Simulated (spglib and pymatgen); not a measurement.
A powder of Be$_{15}$(Nb$_{3}$Ni$_{4}$)$_{2}$ is cubic.

Simulated powder pattern, Ag Kα, λ = 0.560885 Å (kinematic, ideal powder, no thermal factors, no anomalous dispersion; the 18 strongest lines at most, above 1 %, up to 2θ = 30°):

```tsv
2θ (°)	I/Imax (%)
6.02	33
8.52	10
9.99	17
10.44	60
13.14	77
14.78	24
15.68	92
17.08	100
18.13	8.4
21.62	12
21.83	13
23.27	19
24.25	12
24.82	29
25.75	19
26.29	22
27.68	9.8
29.82	12
```

### Question
Assign Miller indices and find the cell.

### Answer
With 1/d² = (h² + k² + l²)/a², the values of sin²θ stand in the ratios 4 : 8 : 11 : 12 : 19 : 24 : 27 : 32 : 36 : 51 : 52 : 59 : 64 : 67 : 72 : 75 : 83 : 96. Centring F, a = b = c = 10.681 Å, α = β = γ = 90.00°. Lines: 6.02° (200), 8.52° (220), 9.99° (311), 10.44° (222), 13.14° (331), 14.78° (422), 15.68° (511)+(333), 17.08° (440), 18.13° (600), 21.62° (711)+(551), 21.83° (640), 23.27° (553)+(731), 24.25° (800), 24.82° (733), 25.75° (822)+(660), 26.29° (555)+(751), 27.68° (753)+(911), 29.82° (844). The structure behind the pattern has space group Fm-3m (No. 225); the lines alone need not fix it.

Coordinates from mp-1214229 of the Materials Project (computed, not measured). (spglib and pymatgen; tolerance 0.01 Å.)
